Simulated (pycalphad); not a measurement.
Al-Li-Cu at 577 °C

All values are pycalphad results on the COST 507 light-alloy database (1999) (1 atm), not direct measurements. The data set is of 1999 and partly superseded. Amounts are mole fractions of atoms.

**Question.** Which three-phase equilibria does the isothermal section hold for x(Li) up to 0.3 and x(Cu) up to 0.3?

**Answer.** 
| three-phase field | corner 1 (Li, Cu in at.%) | corner 2 (Li, Cu in at.%) | corner 3 (Li, Cu in at.%) |
|---|---|---|---|
| ALLI + fcc + liquid | 46.3, none | 14.7, 0.16 | 23.3, 3.1 |
| ALCULI_T2 + ALLI + liquid | 32.0, 11.0 | 46.5, none | 23.3, 5.3 |
| ALCULI_T1 + ALCULI_T2 + liquid | 25.0, 25.0 | 32.0, 11.0 | 17.3, 11.9 |
| ALCULI_R + ALCULI_T1 + ALCULI_T2 | 33.3, 11.7 | 25.0, 25.0 | 32.0, 11.0 |
| ALCULI_R + ALCULI_T1 + ALLI | 33.3, 11.7 | 25.0, 25.0 | 48.6, none |
| ALCULI_T1 + ALLI + liquid | 25.0, 25.0 | 54.0, none | 61.6, 5.7 |
| ALCULI_T1 + ALCULI_TB + liquid | 25.0, 25.0 | 8.0, 32.0 | 8.2, 22.6 |
| ALCULI_T1 + GAMMA_D83 + liquid | 25.0, 25.0 | none, 65.2 | 46.5, 21.6 |
| ALCULI_T1 + ALCULI_TB + ALCU_ETA | 25.0, 25.0 | 8.0, 32.0 | none, 50.8 |
| ALCULI_T1 + ALCU_DELTA + GAMMA_D83 | 25.0, 25.0 | none, 60.0 | none, 63.8 |
| ALCULI_TB + ALCU_THETA + liquid | 8.0, 32.0 | none, 32.8 | 3.6, 27.2 |
| ALCULI_T1 + ALCU_DELTA + ALCU_ZETA | 25.0, 25.0 | none, 60.0 | none, 55.0 |
| ALCULI_T1 + ALCU_ETA + ALCU_ZETA | 25.0, 25.0 | none, 51.1 | none, 55.0 |
Found on a grid of 20 by 20 compositions; narrower fields can be missed.

Database names, with the compositions (at.%) that they take in these runs: ALLI: Al 46-54 Li 46-54; ALCULI_T2: Al 57 Li 32 Cu 11; ALCULI_T1: Al 50 Li 25 Cu 25; ALCULI_TB: Al 60 Cu 32 Li 8; ALCU_ZETA: Cu 55 Al 45; ALCU_DELTA: Cu 60 Al 40; ALCULI_R: Al 55 Li 33 Cu 12; GAMMA_D83: Cu 64 Al 35; ALCU_ETA: Cu 51 Al 49; ALCU_THETA: Al 67 Cu 33. An entry "none" or "no" means that the model of the phase leaves that element out.
